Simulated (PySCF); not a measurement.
Gas-phase reaction: 3 AlCl + Al2H6 → 3 AlH2Cl + 2 Al

Computed with PySCF and rigid-rotor harmonic-oscillator thermochemistry at 1 bar. † marks an energy on the PBE0/def2-TZVP geometry and frequencies. MP2 and CCSD(T) freeze the core. Open shells (unrestricted): Al (multiplicity 2, electronic degeneracy 6); the rest are closed-shell singlets. Spin-orbit splitting is ignored; it lowers the true energy and changes the entropy of Al. Al2H6, AlH2Cl: computed as isolated molecules; such fragments, hydroxides, amides, oligomers or adducts are transient or little studied in the gas. MP2 isn't extrapolated to the basis-set limit; its ΔH°(298 K) is 315.2 kJ in def2-SVP and 337.4 kJ in def2-TZVPP. CCSD(T) isn't extrapolated to the basis-set limit; its ΔH°(298 K) is 335.2 kJ in def2-SVP and 345.1 kJ in def2-TZVPP. The harmonic model lacks anharmonicity and excited electronic states, which grow with temperature; levels with a mode under 35 cm⁻¹ are left out.

ΔH° and ΔS° at 298 K: CCSD(T)/def2-SVP† 335 kJ, 130 J/K; CCSD(T)/def2-TZVPP† 345 kJ, 130 J/K; HF/def2-TZVP† 227 kJ, 130 J/K; M06-2X/def2-TZVP† 384 kJ, 130 J/K; MP2/def2-SVP† 315 kJ, 130 J/K.

**Question.** With the heat capacities included, give log10 K (1 bar) at 600, 1000, 1200, 1600, 2000 K from CCSD(T)/def2-SVP†, CCSD(T)/def2-TZVPP†, HF/def2-TZVP†, M06-2X/def2-TZVP†, MP2/def2-SVP†.

**Answer.** 
```tsv
T (K)	CCSD(T)/def2-SVP†	CCSD(T)/def2-TZVPP†	HF/def2-TZVP†	M06-2X/def2-TZVP†	MP2/def2-SVP†
600	-22.3	-23.2	-12.9	-26.6	-20.6
1000	-10.6	-11.1	-5.0	-13.2	-9.6
1200	-7.7	-8.1	-3.0	-9.8	-6.8
1600	-4.1	-4.4	-0.5	-5.7	-3.4
2000	-1.9	-2.1	0.9	-3.2	-1.4
```
